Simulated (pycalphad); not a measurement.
CALPHAD calculation (pycalphad, COST 507 light-alloy database (1999)), 1 atm. The database dates from 1999; later assessments differ in places, in temperatures and in the compounds included.

Molar enthalpy of Sn-7.078Zn (wt.%) in equilibrium (SER reference):

```json
[
 {"T (K)": "650", "H (kJ/mol)": "18.21", "phases": "liquid"},
 {"T (K)": "630", "H (kJ/mol)": "17.65", "phases": "liquid"},
 {"T (K)": "610", "H (kJ/mol)": "17.10", "phases": "liquid"},
 {"T (K)": "590", "H (kJ/mol)": "16.54", "phases": "liquid"},
 {"T (K)": "570", "H (kJ/mol)": "15.98", "phases": "liquid"},
 {"T (K)": "550", "H (kJ/mol)": "15.42", "phases": "liquid"},
 {"T (K)": "530", "H (kJ/mol)": "14.85", "phases": "liquid"},
 {"T (K)": "510", "H (kJ/mol)": "14.29", "phases": "liquid"},
 {"T (K)": "490", "H (kJ/mol)": "13.72", "phases": "liquid"},
 {"T (K)": "480", "H (kJ/mol)": "13.43", "phases": "liquid"},
 {"T (K)": "470", "H (kJ/mol)": "4.90", "phases": "bct (Sn) + hcp (Zn)"},
 {"T (K)": "460", "H (kJ/mol)": "4.60", "phases": "bct (Sn) + hcp (Zn)"},
 {"T (K)": "450", "H (kJ/mol)": "4.31", "phases": "bct (Sn) + hcp (Zn)"},
 {"T (K)": "430", "H (kJ/mol)": "3.72", "phases": "bct (Sn) + hcp (Zn)"},
 {"T (K)": "410", "H (kJ/mol)": "3.13", "phases": "bct (Sn) + hcp (Zn)"},
 {"T (K)": "390", "H (kJ/mol)": "2.56", "phases": "bct (Sn) + hcp (Zn)"},
 {"T (K)": "370", "H (kJ/mol)": "1.99", "phases": "bct (Sn) + hcp (Zn)"},
 {"T (K)": "350", "H (kJ/mol)": "1.43", "phases": "bct (Sn) + hcp (Zn)"},
 {"T (K)": "330", "H (kJ/mol)": "0.88", "phases": "bct (Sn) + hcp (Zn)"},
 {"T (K)": "310", "H (kJ/mol)": "0.33", "phases": "bct (Sn) + hcp (Zn)"}
]
```

Cooling from 480 K to 470 K, across the freezing range, releases 8.5 kJ/mol, or 76.0 J/g. The slope is 28 J/(mol K) in the liquid and 30 J/(mol K) just below the solidus, where it includes any heat of precipitation. Liquidus 475 K, solidus 472 K. Changes were sought between steps of 10 K, so a narrower field can be missed.
